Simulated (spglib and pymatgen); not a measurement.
```
Sr3YbRhO6
1.0
    4.90603     2.83250     3.80624
   -4.90603     2.83250     3.80624
    0.00000    -5.66500     3.80624
Sr Yb Rh O
6 2 2 12
Cartesian
 -3.11609   0.26777   4.75780
  3.11609  -0.26777   6.66091
  1.32615  -2.83250   4.75780
 -1.32615   2.83250   6.66091
  1.78994   2.56473   4.75780
 -1.78994  -2.56473   6.66091
  0.00000   0.00000   2.85468
  0.00000   0.00000   8.56403
  4.90603   2.83250   3.80624
  0.00000   0.00000   5.70936
 -3.26290   3.03361   5.02971
  3.26290  -3.03361   6.38900
 -0.99573  -4.34256   5.02971
  0.99573   4.34256   6.38900
  4.25863   1.30895   5.02971
 -4.25863  -1.30895   6.38900
 -0.64740   1.52354   4.48588
  0.64740  -1.52354   6.93283
  1.64313  -0.20111   4.48588
 -1.64313   0.20111   6.93283
 -0.99573  -1.32244   4.48588
  0.99573   1.32244   6.93283
```

Q: Give the reciprocal lattice vectors (with 2π) and the volume of the Brillouin zone.

A: rows in 1/Å:
```
 0.6404   0.3697   0.5503
-0.6404   0.3697   0.5503
 0.0000  -0.7394   0.5503
```

Zone volume 0.7816 Å⁻³.

Q: Reduce the Γ-centred 7×7×7 Monkhorst–Pack mesh by symmetry and time reversal: how many points are left?

A: 44 of 343.

Q: Give a standard band path and its points in this reciprocal basis.

A: One answer among several that fit: the path of Hinuma et al. (seekpath, lattice type hR2): Γ–L, L–T, T–P_0, P_2–Γ, Γ–F.

| point | k1 | k2 | k3 |
|---|---|---|---|
| Γ | 0.0000 | 0.0000 | 0.0000 |
| L | 0.5000 | 0.0000 | 0.0000 |
| T | 0.5000 | -0.5000 | 0.5000 |
| P_0 | 0.4676 | -0.5324 | 0.4676 |
| P_2 | 0.4676 | 0.4676 | 0.4676 |
| F | 0.5000 | -0.5000 | 0.0000 |

Structure: Materials Project mp-18134, relaxed with DFT. (spglib and pymatgen; tolerance 0.01 Å.)
